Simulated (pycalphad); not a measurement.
## Effect of Ti content in Ta-Ti

Computed with pycalphad from the COST 507 light-alloy database (1999), at 1 atm. These are 1990s assessments: newer ones move some temperatures and phases. Amounts are mole fractions of atoms. Diffusion is slow at the low end, where real alloys seldom reach equilibrium.

Question: One of these alloys has its liquidus at 2793 K, its solidus at 2556 K, and holds bcc 1.00 at 1325 K. Which?
A) Ta-31.35Ti (at.%)
B) Ta-5.22Ti (at.%)
C) Ta-41.8Ti (at.%)
D) Ta-20.9Ti (at.%)

Answer: A, Ta-31.35Ti (at.%). The others: Ta-5.22Ti (at.%), liquidus 3208, solidus 3104; Ta-20.9Ti (at.%), liquidus 2956, solidus 2729; Ta-41.8Ti (at.%), liquidus 2638, solidus 2421
